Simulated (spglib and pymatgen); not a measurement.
## CoSnH12(OF)6: one structure

A powder of CoSnH12(OF)6 is trigonal.

Simulated powder pattern, Cu Kα, λ = 1.54184 Å (kinematic, ideal powder, no thermal factors, no anomalous dispersion; the 18 strongest lines at most, above 1 %, up to 2θ = 90°):

| 2θ (°) | I/Imax (%) |
|---|---|
| 13.52 | 14 |
| 17.86 | 100 |
| 20.39 | 66 |
| 22.46 | 8.7 |
| 27.23 | 16 |
| 28.84 | 14 |
| 32.76 | 41 |
| 41.47 | 10.0 |
| 41.87 | 8.4 |
| 45.38 | 7.0 |
| 45.48 | 22 |
| 45.85 | 10 |
| 48.48 | 15 |
| 49.59 | 11 |
| 52.79 | 15 |
| 59.44 | 7.8 |
| 59.75 | 6.0 |
| 65.04 | 5.8 |

Problem. Assign Miller indices and find the cell.

Solution. Centring R, a = 9.935 Å, b = 9.935 Å, c = 10.099 Å, α = 90.00°, β = 90.00°, γ = 120.00°. Lines: 13.52° (1 0 -1 1), 17.86° (1 1 -2 0), 20.39° (0 1 -1 2), 22.46° (0 2 -2 1), 27.23° (2 0 -2 2), 28.84° (3 -1 -2 1)+(2 1 -3 1), 32.76° (1 2 -3 2)+(3 -2 -1 2), 41.47° (0 2 -2 4), 41.87° (3 1 -4 2)+(4 -1 -3 2), 45.38° (4 -2 -2 3)+(2 2 -4 3), 45.48° (2 1 -3 4)+(3 -1 -2 4), 45.85° (0 4 -4 2), 48.48° (1 4 -5 0)+(4 1 -5 0), 49.59° (5 -3 -2 2)+(2 3 -5 2), 52.79° (4 -3 -1 4)+(1 3 -4 4), 59.44° (3 2 -5 4)+(5 -2 -3 4), 59.75° (6 -2 -4 2)+(4 2 -6 2), 65.04° (6 0 -6 0). The structure behind the pattern has space group R-3, hexagonal axes (No. 148); the lines alone need not fix it.

The structure is the DFT-relaxed one (GGA, GGA+U or r2SCAN) of Materials Project entry mp-24003. By spglib and pymatgen, symprec 0.01 Å.
